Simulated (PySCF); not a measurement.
Gas-phase reaction: 3 SiH₂ClNH₂ + N + 3 SiCl₃ → 2 SiH₂ + 4 SiCl₃NH₂

Energies from PySCF (xtb for GFN2), thermal terms from the rigid-rotor harmonic-oscillator model, ideal gas at 1 bar. † marks an energy on the PBE0/def2-TZVP geometry and frequencies; other levels use their own. 6-31G* has spherical d functions here. Open shells (unrestricted): N (multiplicity 4), SiCl₃ (multiplicity 2); the rest are closed-shell singlets. GFN2 has no spin-polarisation term. B3LYP is the form with VWN-RPA correlation. SiH₂ClNH₂, SiCl₃NH₂: computed as isolated molecules; such fragments, hydroxides, amides, oligomers or adducts are transient or little studied in the gas. The harmonic model lacks anharmonicity and excited electronic states, which grow with temperature; levels with a mode under 35 cm⁻¹ are left out. Internal rotation in SiH₂ClNH₂, SiCl₃NH₂ is treated as a harmonic vibration of one conformer, which makes the entropy rough.

ΔH° and ΔS° at 298 K: B3LYP/6-31G* -552 kJ, -146 J/K; B3LYP/def2-TZVP† -572 kJ, -142 J/K; BLYP/def2-TZVP† -563 kJ, -142 J/K; GFN2-xTB -843 kJ, -148 J/K; HF/def2-TZVP† -265 kJ, -142 J/K.

Problem. With the heat capacities included, give log10 K (1 bar) at 600, 800, 1800, 2000, 2500 K from B3LYP/6-31G*, B3LYP/def2-TZVP†, BLYP/def2-TZVP†, GFN2-xTB, HF/def2-TZVP†.

Solution. 
```csv
T (K),B3LYP/6-31G*,B3LYP/def2-TZVP†,BLYP/def2-TZVP†,GFN2-xTB,HF/def2-TZVP†
600,40.7,42.6,41.8,65.8,15.9
800,28.8,30.3,29.7,47.5,10.3
1800,9.1,9.8,9.6,17.1,1.0
2000,7.5,8.2,8.0,14.6,0.2
2500,4.7,5.3,5.1,10.3,-1.1
```
